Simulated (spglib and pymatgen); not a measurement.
```cif
data_Na4O14V4Zn2
_chemical_formula_sum 'Na4 V4 Zn2 O14'
_space_group_name_H-M_alt 'P-421m'
_space_group_IT_number 113
_space_group_name_Hall 'P -4 2ab'
_cell_length_a 8.40488
_cell_length_b 8.40488
_cell_length_c 5.19203
_cell_angle_alpha 90.000
_cell_angle_beta 90.000
_cell_angle_gamma 90.000
loop_
_atom_site_label
_atom_site_type_symbol
_atom_site_symmetry_multiplicity
_atom_site_Wyckoff_symbol
_atom_site_fract_x
_atom_site_fract_y
_atom_site_fract_z
_atom_site_occupancy
Na1 Na 4 e 0.16482 0.33518 0.49195 1
V1 V 4 e 0.35503 0.14497 0.07671 1
Zn1 Zn 2 a 0.00000 0.00000 0.00000 1
O1 O 4 e 0.14758 0.64758 0.24638 1
O2 O 2 c 0.50000 0.00000 0.20156 1
O3 O 8 f 0.17081 0.09535 0.20593 1
```

Question: Compute the powder pattern for Cu Kα radiation (λ = 1.54184 Å).

Answer: Simulated powder pattern, Cu Kα, λ = 1.54184 Å (kinematic, ideal powder, no thermal factors, no anomalous dispersion; the 30 strongest lines at most, above 1 %, up to 2θ = 90°):

```json
[
 {"2θ (°)": "17.08", "I/Imax (%)": "77", "hkl": "(001)"},
 {"2θ (°)": "20.10", "I/Imax (%)": "14", "hkl": "(101)"},
 {"2θ (°)": "22.74", "I/Imax (%)": "36", "hkl": "(111)"},
 {"2θ (°)": "23.67", "I/Imax (%)": "47", "hkl": "(210)"},
 {"2θ (°)": "27.30", "I/Imax (%)": "29", "hkl": "(201)"},
 {"2θ (°)": "29.33", "I/Imax (%)": "100", "hkl": "(211)"},
 {"2θ (°)": "30.07", "I/Imax (%)": "18", "hkl": "(220)"},
 {"2θ (°)": "33.72", "I/Imax (%)": "44", "hkl": "(310)"},
 {"2θ (°)": "34.79", "I/Imax (%)": "15", "hkl": "(221)"},
 {"2θ (°)": "36.22", "I/Imax (%)": "11", "hkl": "(102)"},
 {"2θ (°)": "37.82", "I/Imax (%)": "12", "hkl": "(112)"},
 {"2θ (°)": "38.03", "I/Imax (%)": "32", "hkl": "(311)"},
 {"2θ (°)": "46.45", "I/Imax (%)": "9.9", "hkl": "(222)"},
 {"2θ (°)": "47.94", "I/Imax (%)": "7.3", "hkl": "(411)"},
 {"2θ (°)": "48.43", "I/Imax (%)": "18", "hkl": "(420)"},
 {"2θ (°)": "49.05", "I/Imax (%)": "44", "hkl": "(312)"},
 {"2θ (°)": "51.73", "I/Imax (%)": "12", "hkl": "(421)"},
 {"2θ (°)": "55.28", "I/Imax (%)": "6.4", "hkl": "(113)"},
 {"2θ (°)": "58.77", "I/Imax (%)": "8.7", "hkl": "(511)"},
 {"2θ (°)": "60.85", "I/Imax (%)": "5.9", "hkl": "(422)"},
 {"2θ (°)": "62.06", "I/Imax (%)": "11", "hkl": "(223)"},
 {"2θ (°)": "62.10", "I/Imax (%)": "15", "hkl": "(521)"},
 {"2θ (°)": "62.51", "I/Imax (%)": "9.5", "hkl": "(440)"},
 {"2θ (°)": "63.15", "I/Imax (%)": "6.9", "hkl": "(303)"},
 {"2θ (°)": "64.22", "I/Imax (%)": "6.0", "hkl": "(313)"},
 {"2θ (°)": "65.33", "I/Imax (%)": "7.2", "hkl": "(441)"},
 {"2θ (°)": "66.78", "I/Imax (%)": "8.5", "hkl": "(600)"},
 {"2θ (°)": "67.29", "I/Imax (%)": "6.5", "hkl": "(512)"},
 {"2θ (°)": "80.46", "I/Imax (%)": "6.9", "hkl": "(513)"},
 {"2θ (°)": "88.62", "I/Imax (%)": "6.5", "hkl": "(730)"}
]
```

The structure is the DFT-relaxed one (GGA, GGA+U or r2SCAN) of Materials Project entry mp-557323. Worked out with spglib and pymatgen to 0.01 Å.
